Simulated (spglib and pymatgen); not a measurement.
A powder of Nd(Mo3Se4)2 is trigonal.

Simulated powder pattern, Cu Kα, λ = 1.54184 Å (kinematic, ideal powder, no thermal factors, no anomalous dispersion; the 18 strongest lines at most, above 1 %, up to 2θ = 90°):

| 2θ (°) | I/Imax (%) |
|---|---|
| 12.99 | 57 |
| 18.25 | 29 |
| 18.57 | 27 |
| 29.10 | 37 |
| 29.52 | 34 |
| 32.27 | 44 |
| 32.46 | 44 |
| 36.98 | 21 |
| 39.03 | 37 |
| 40.00 | 72 |
| 41.69 | 51 |
| 42.15 | 19 |
| 44.15 | 100 |
| 45.28 | 25 |
| 50.42 | 23 |
| 57.43 | 37 |
| 67.98 | 21 |
| 89.00 | 20 |

### Question
Index the lines and give the lattice centring and cell parameters.

### Answer
Centring R, a = b = 9.554 Å, c = 12.016 Å, α = β = 90.00°, γ = 120.00°. Lines: 12.99° (1 0 -1 1), 18.25° (0 1 -1 2), 18.57° (1 1 -2 0), 29.10° (1 1 -2 3)+(2 -1 -1 3), 29.52° (3 -1 -2 1)+(2 1 -3 1), 32.27° (3 -2 -1 2)+(1 2 -3 2), 32.46° (3 0 -3 0), 36.98° (0 2 -2 4), 39.03° (0 1 -1 5), 40.00° (4 -3 -1 1)+(1 3 -4 1), 41.69° (2 1 -3 4)+(3 -1 -2 4), 42.15° (3 1 -4 2)+(4 -1 -3 2), 44.15° (4 -2 -2 3)+(2 2 -4 3), 45.28° (0006), 50.42° (5 -3 -2 2)+(2 3 -5 2), 57.43° (3 2 -5 4)+(5 -2 -3 4), 67.98° (6 0 -6 0), 89.00° (8 -5 -3 4)+(3 5 -8 4). The structure behind the pattern has space group R-3, hexagonal axes (No. 148); the lines alone need not fix it.

Structure: Materials Project mp-1104295, relaxed with DFT. Worked out with spglib and pymatgen to 0.01 Å.
